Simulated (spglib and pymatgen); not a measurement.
```yaml
crystal:
  lattice:
    - [0.00000, 2.48314, 2.48314]
    - [2.48314, 0.00000, 2.48314]
    - [2.48314, 2.48314, 0.00000]
  atoms:
    - { symbol: Ce, position: [0.00000, 0.00000, 0.00000] }
    - { symbol: O, position: [0.50000, 0.50000, 0.50000] }
```

### Question
Give the reciprocal lattice vectors (with 2π) and the volume of the Brillouin zone.

### Answer
rows in 1/Å:
```
-1.2652   1.2652   1.2652
 1.2652  -1.2652   1.2652
 1.2652   1.2652  -1.2652
```

Zone volume 8.100 Å⁻³.

### Question
Reduce the Γ-centred 16×16×16 Monkhorst–Pack mesh by symmetry and time reversal: how many points are left?

### Answer
145 of 4096.

The structure is the DFT-relaxed one (GGA, GGA+U or r2SCAN) of Materials Project entry mp-10688. By spglib and pymatgen, symprec 0.01 Å.
